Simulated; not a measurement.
Subject: the strain energy of MgS, cell A over cell B. The value is E(A) − E(B), in meV per atom.

A: MgS (wurtzite, P6₃mc), 4 atoms in the cell, strained: lattice held at the given values; this is a cell whose start was taken from, or built on, an entry of a structure database, and that this text hasn't matched to a measured one, k-point mesh 8×8×5 on the run's own vectors.
```yaml
crystal:
  lattice:
    - [4.19600, 0.00000, 0.00000]
    - [-2.09800, 3.63385, 0.00000]
    - [0.00000, 0.00000, 6.30364]
  atoms:
    - { symbol: Mg, position: [0.66667, 0.33333, 0.49008] }
    - { symbol: Mg, position: [0.33333, 0.66667, 0.99008] }
    - { symbol: S, position: [0.33333, 0.66667, 0.38491] }
    - { symbol: S, position: [0.66667, 0.33333, 0.88491] }
```

B: MgS (wurtzite, P6₃mc), 4 atoms in the cell, strained: lattice held at the given values; this is a cell whose start was taken from, or built on, an entry of a structure database, and that this text hasn't matched to a measured one, k-point mesh 9×9×5 on the run's own vectors.
```
MgS
1.0
    4.03462     0.00000     0.00000
   -2.01731     3.49408     0.00000
    0.00000     0.00000     6.43229
Mg S
2 2
Direct
  0.66667   0.33333   0.49649
  0.33333   0.66667   0.99649
  0.33333   0.66667   0.37850
  0.66667   0.33333   0.87850
```

All numbers come from an electronic-structure code, plane waves with PAW, the program's default PAW set, cutoff 420 eV, 500 eV for r2SCAN. The structures are at rest with PBE, within the held lattices; other levels are single points on them. HSE06 runs on coarser k-point meshes, mended by the PBE difference between the two meshes. Neutral cells; Fermi-Dirac smearing of at most 0.05 eV in the solids, energies taken to zero width. The lattices are those relaxed with PBE or held as stated, so at other levels the solids can be strained, which adds to the spread. A dispersion term (D3(BJ), or D4 for r2SCAN) was computed beside these levels and is taken off wherever the name lacks it. The PAW files were made for PBE and serve at the other functionals too. Space groups of crystals are read within 0.01 Å. Nuclei at rest; no vibrational terms.

Question: Give the value at the level r2SCAN.

Answer: 24 meV/atom for A less B, so MgS (wurtzite, P6₃mc) (B) lies lower.

Question: List the value at the remaining levels and say how far they part.

Answer: 
| Functional | value (meV/atom) | less r2SCAN |
|---|---|---|
| PBE | 14 | -10 |
| HSE06 | 23 | -1 |

The levels shown span 10 meV/atom, from PBE (14) to r2SCAN (24).
